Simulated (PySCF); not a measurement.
Gas-phase reaction: 2 Ge(CH₃)₄ ⇌ 2 CH₃GeH₃ + 3 C₂H₄

Energies from PySCF, thermal terms from the rigid-rotor harmonic-oscillator model, ideal gas at 1 bar. † marks an energy on the PBE0/def2-TZVP geometry and frequencies; other levels use their own. MP2 freezes the core. 6-31G* has spherical d functions here. All species are closed-shell singlets. B3LYP is the form with VWN-RPA correlation. Ge: all electrons, no relativistic terms. MP2 isn't extrapolated to the basis-set limit.

```json
[
 {"level": "B3LYP/6-31G*", "ΔH°(298 K), kJ": "[?]"},
 {"level": "B3LYP/def2-TZVP†", "ΔH°(298 K), kJ": "381"},
 {"level": "HF/6-31G*", "ΔH°(298 K), kJ": "[?]"},
 {"level": "HF/def2-TZVP†", "ΔH°(298 K), kJ": "347"},
 {"level": "M06-2X/def2-TZVP†", "ΔH°(298 K), kJ": "[?]"},
 {"level": "MP2/def2-TZVPP†", "ΔH°(298 K), kJ": "[?]"},
 {"level": "PBE/def2-SVP", "ΔH°(298 K), kJ": "441"},
 {"level": "PBE/def2-TZVP†", "ΔH°(298 K), kJ": "440"},
 {"level": "r2SCAN/def2-TZVP†", "ΔH°(298 K), kJ": "471"}
]
```

Q: Fill in the missing entries.

A: 
- B3LYP/6-31G*, ΔH°(298 K), kJ: 401
- HF/6-31G*, ΔH°(298 K), kJ: 364
- M06-2X/def2-TZVP†, ΔH°(298 K), kJ: 491
- MP2/def2-TZVPP†, ΔH°(298 K), kJ: 521
